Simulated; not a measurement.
Output of an unnamed-code run (abridged):

```
WARN output.stress: scf.convergence.dr2_threshold = 1e-7 eV (the SCF's general default) is looser than the 5e-10 eV advised for a printed stress (1e-10 eV for …
WARN output.stress: scf.exx.energy_threshold = 1e-6 eV is looser than the 5e-8 eV advised for a stress under a hybrid functional (1e-8 eV for each atom of the …
WARN dft: RAYON_NUM_THREADS=1 ignored (pool sized by the plan → 1); use --threads N
Pseudopotentials: kind: paw
Pseudopotential: Sr, paw, valence charge 10
Pseudopotential: Ti, paw, valence charge 12
Pseudopotential: O, paw, valence charge 6
davidson cushion auto → on  (no smearing: the cushion is to keep the highest requested band from converging to the state above it …
Crystal: 5 atoms, lattice volume = 59.900 Å³
Basis set: ecut = 420 eV, 1189 PW (Γ), exchange–correlation on 54×54×54 points (8 copies of the dense FFT grid, shifted against one another)
Bands: 25, of which v1, the nominal top of the filled ones, is band 20 counted from 1 (19 counted from 0)
Symmetry: 1 space group operations
Space group: P1 (ITA 1), of the structure as read, at distance tolerance 3.9e-5 Å
k-points: 36 of 64 (time reversal used)
PAW frozen core: Sr, regenerated for the run's functional, and the local potential with it
PAW frozen core: Ti, regenerated for the run's functional, and the local potential with it
PAW frozen core: O, regenerated for the run's functional, and the local potential with it
Initial density: superposition of atomic densities (neutral atoms: chi_scale 0, normalization atom), corrected by the library's trained network
Initial wavefunctions: pseudopotential atomic-orbital guess
Eigensolver: davidson
Functional: x = pbe(κ = 0.804, μ = 0.2195149727645171), c = pbe(β = 0.06672455060314922), warm-up for x = pbe(κ = 0.804, μ = 0.2195149727645171) + 0.25 (exact − pbe) at short range (hse, ω = 0.20786987370883472 Å⁻¹), c = pbe(β = [...]
   [... inner SCF lines left out ...]
SCF 1 stopped early in 3 iterations: F = -7754.396075 eV  dr2 = 1.72e-4
Functional: x = pbe(κ = 0.804, μ = 0.2195149727645171) + 0.25 (exact − pbe) at short range (hse, ω = 0.20786987370883472 Å⁻¹), c = pbe(β = 0.06672455060314922); HSE06 as pw.x's `hse` composes it (authors' and Libxc's form: `xc: wpbeh`)
Exchange kernel: α = 0.2500, screened, ω = 0.2079 Å⁻¹, Wigner–Seitz truncation, v(0) = 1032.6738 eV·Å³, q-mesh 4×4×4, nearest image of the exchange supercell L = 15.65 Å, pair-density grid 20×20×20, without the augmentation charges, whose exchange [...]
SCF 2 stopped early in 8 iterations: F = -7756.105644 eV  dr2 = 2.47e-6
hybrid outer 1: dexx = +2.903e-2 eV, tail = 8.85e-5 eV
Exchange kernel: α = 0.2500, screened, ω = 0.2079 Å⁻¹, Wigner–Seitz truncation, v(0) = 1032.6738 eV·Å³, q-mesh 4×4×4, nearest image of the exchange supercell L = 15.65 Å, pair-density grid 20×20×20, without the augmentation charges, whose exchange [...]
SCF 3 converged in 6 iterations: F = -7756.104833 eV  dr2 = 3.11e-9
hybrid outer 2: dexx = +2.223e-6 eV, tail = 5.30e-8 eV, Δε = 3.60e-3 eV (about 9.40e-5 eV left of the loop's levels), ΔF = 1.78e-2 eV/Å (tail 2.11e-3)
Exchange kernel: α = 0.2500, screened, ω = 0.2079 Å⁻¹, Wigner–Seitz truncation, v(0) = 1032.6738 eV·Å³, q-mesh 4×4×4, nearest image of the exchange supercell L = 15.65 Å, pair-density grid 20×20×20, without the augmentation charges, whose exchange [...]
SCF 4 converged in 2 iterations: F = -7756.104833 eV  dr2 = 4.75e-10
hybrid outer 3: dexx = +1.449e-9 eV, tail = 1.06e-9 eV, Δε = 1.49e-4 eV (about 2.46e-5 eV left of the loop's levels), ΔF = 5.88e-4 eV/Å (tail 4.54e-4)
hybrid SCF converged: 3 outer / 16 inner (+3 warm-up), last move |dexx| = 1.45e-9 eV, tail = 1.06e-9 eV
Stability not checked (fock_operator)
Free energy (F): -7756.104833 eV
Frozen-core exchange: fock
Harris-Foulkes:  -7756.104833 eV  (|F-HF|=1.36e-10)
Internal energy: -7756.104833 eV  (E = F + TS)
E sigma→0 (E₀):  -7756.104833 eV
Fermi energy:    8.951136 eV
--- Per-component energies (eV) ---
  E_band       = -293.618053
  E_kinetic    = 1050.623585
  E_local      = -2384.800572  (includes V_loc(G=0)·N_el)
  E_nonlocal   = 341.218249
  E_hartree    = 832.753324
  E_xc         = -398.313823
  E_vxc        = -456.229130  (∫ρ·V_xc dr)
  E_exx        = -121.772885  (= α·E_x^exact, valence–valence)
  E_paw        = -4191.521554  (= ΣΔE_a)
  E_vpaw       = -266.398382  (= ΣTr[D̂ρ^β])
  E_aug_tail   = 0.007423  (compensation charges beyond the density's cutoff)
  E_ewald      = -2883.674645
  E_core_change = -0.623933  (= ΣΔE_core)
  E_smearing   = -0.000000  (= −TS)
  E_closure    = -0.000001  (closes the sum)
  Σ components = -7756.104833   (vs F -7756.104833, Δ=0.00e0)
--- Forces (eV/Å), atoms counted from 1 ---
  atom   1  Sr     0.24767331     0.31805454     0.13666008
  atom   2  Ti    -0.57979764    -0.30235742    -0.10744279
  atom   3  O      0.03465410    -0.91579398    -0.07317605
  atom   4  O     -0.11610206     0.26473297     0.17648876
  atom   5  O      0.41366258     0.63541920    -0.13249201
  max |Σ_I F_I| component: 9.03e-5 eV/Å
--- Stress (GPa, compression-positive) ---
        1.083721       0.254596       0.391212
        0.254596      -2.048698       0.314239
        0.391212       0.314239      -2.467488
  P = ⅓ Tr σ = -1.1442 GPa (-11.442 kbar)
  The stress holds the Pulay correction. Without it, at fixed plane waves, as pw.x and ABINIT print it: P = -1.5849 GPa
--- Band table (eV; the first three rows and the last of 36) ---
  k-point 0: bands = ["-51.6980", "-26.3923", "-26.3092", "-26.3052", "-25.6999", "-10.1985", "-9.1928", "-9.0431", "-6.4588", "-6.4523", "-6.4330", "5.7218", "5.7686", "5.7843", "7.3592", "7.3741", "7.5973", "8.1541", "8.2918", "8.3911", "12.4110", [...]
  k-point 1: bands = ["-51.6974", "-26.3908", "-26.3502", "-26.3066", "-25.6762", "-10.2256", "-9.1548", "-8.9763", "-6.4268", "-6.4028", "-6.1869", "5.0206", "5.7487", "5.7792", "6.6454", "6.9407", "7.1661", "7.4154", "8.0238", "8.1032", "12.7300", [...]
  k-point 2: bands = ["-51.6968", "-26.3986", "-26.3834", "-26.3043", "-25.6544", "-10.3261", "-9.1280", "-8.7693", "-6.3987", "-6.3703", "-5.9534", "4.3375", "5.7401", "5.8219", "6.1015", "6.4634", "6.6411", "6.8265", "7.7911", "7.9413", "12.8343", [...]
  k-point 35: bands = ["-51.6943", "-26.4552", "-26.3711", "-26.3649", "-25.6344", "-8.9071", "-8.7555", "-8.7079", "-6.7369", "-6.7274", "-6.7000", "3.7691", "4.3903", "4.6131", "4.8431", "4.8911", "5.0217", "8.7822", "8.8072", "8.9511", "14.9798", [...]
```

The structure:

```xyz
5
Lattice="3.9127 0.0000 0.0000 0.0000 3.9127 0.0000 0.0000 0.0000 3.9127" Properties=species:S:1:pos:R:3 pbc="T T T"
Sr     0.0302    -0.0284    -0.0029
Ti     2.0674     1.9987     1.9971
O      1.9440     0.0443     1.9722
O     -0.0338     1.9707     1.9128
O      1.8613     1.8838    -0.0101
```

Problem. What input produced this log?

Solution. Other spellings and defaults could give the same log, and not every line can be read from it. The input that was run (DFT, HSE06, plane waves, default PAW files made with PBE):

Input for the unnamed code:
```yaml
crystal:
  lattice:
    - [3.912700, 0.000000, 0.000000]
    - [0.000000, 3.912700, 0.000000]
    - [0.000000, 0.000000, 3.912700]
  atoms:
    - { symbol: Sr, position: [0.007726, -0.007246, -0.000730] }
    - { symbol: Ti, position: [0.528371, 0.510818, 0.510415] }
    - { symbol: O, position: [0.496850, 0.011310, 0.504040] }
    - { symbol: O, position: [-0.008650, 0.503657, 0.488860] }
    - { symbol: O, position: [0.475704, 0.481462, -0.002585] }
basis:
  ecutwfc: 420.0 eV
kpoints:
  mp_grid: { grid: [4, 4, 4] }
hamiltonian:
  xc: hse06
  pseudopotentials: { kind: paw }
scf:
  occupations: { method: fixed }
output:
  forces: true
  eigenvalues: true
  stress: true
```

The starting cell comes from a database of computed structures (which also holds hypothetical and non-ambient phases and stackings), without a prior relaxation at this level. Its atoms were displaced at random from the sites of space group no. 221. The unnamed code's pressure includes its estimate of the finite-basis (Pulay) stress.

The unnamed code is an electronic-structure program.
